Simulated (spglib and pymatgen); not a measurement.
**BaSm2PdO5: a form to analyse**

BaSm2PdO5: tetragonal, a = 6.7282 Å, b = 6.7282 Å, c = 5.9621 Å, α = 90.00°, β = 90.00°, γ = 90.00°.

Task: Give the spacings of the planes (2 1 -1) and (102) and the angle between them.

Result: d(2 1 -1) = 2.686 Å, d(102) = 2.725 Å, angle between normals 95.1°; both lie in the zone [2 -5 -1].

Task: Give the spacings of the planes (3 2 -2) and (1 3 -2) and the angle between them.

Result: d(3 2 -2) = 1.582 Å, d(1 3 -2) = 1.732 Å, angle between normals 31.5°; both lie in the zone [247].

Task: Give the spacings of the planes (3 -2 2) and (2 0 -1) and the angle between them.

Result: d(3 -2 2) = 1.582 Å, d(2 0 -1) = 2.930 Å, angle between normals 69.3°; both lie in the zone [274].

Structure: Materials Project mp-8515, relaxed with DFT. Worked out with spglib and pymatgen to 0.01 Å.
